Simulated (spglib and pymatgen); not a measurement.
Space group P321 (No. 150); a = 8.333 Å, b = 8.333 Å, c = 4.536 Å, α = 90.00°, β = 90.00°, γ = 120.00°

```
atom  site  symmetry       x       y       z
----  ----  --------  ------  ------  ------
Li      3e       .2.  0.2998  0.2998  0.0000
Li      3f       .2.  0.6345  0.6345  0.5000
Ge      2d       3..  0.6667  0.3333  0.0100
Ge      1b       32.  0.0000  0.0000  0.5000
F       6g         1  0.2070  0.0973  0.2767
F       6g         1  0.2224  0.4595  0.2142
F       6g         1  0.5782  0.1271  0.2351
```

Problem. Generate every atomic position in the conventional cell.

Solution. 27 atoms, in fractional coordinates:

```
atom       x       y       z
----  ------  ------  ------
Li    0.0000  0.7002  0.0000
Li    0.2998  0.2998  0.0000
Li    0.7002  0.0000  0.0000
Li    0.0000  0.3655  0.5000
Li    0.3655  0.0000  0.5000
Li    0.6345  0.6345  0.5000
Ge    0.3333  0.6667  0.9900
Ge    0.6667  0.3333  0.0100
Ge    0.0000  0.0000  0.5000
F     0.0973  0.2070  0.7233
F     0.1097  0.9027  0.7233
F     0.2070  0.0973  0.2767
F     0.7930  0.8903  0.7233
F     0.8903  0.7930  0.2767
F     0.9027  0.1097  0.2767
F     0.2224  0.4595  0.2142
F     0.2371  0.7776  0.2142
F     0.4595  0.2224  0.7858
F     0.5405  0.7629  0.2142
F     0.7629  0.5405  0.7858
F     0.7776  0.2371  0.7858
F     0.1271  0.5782  0.7649
F     0.4218  0.5489  0.7649
F     0.4511  0.8729  0.7649
F     0.5489  0.4218  0.2351
F     0.5782  0.1271  0.2351
F     0.8729  0.4511  0.2351
```

The structure is the DFT-relaxed one (GGA, GGA+U or r2SCAN) of Materials Project entry mp-5368. By spglib and pymatgen, symprec 0.01 Å.
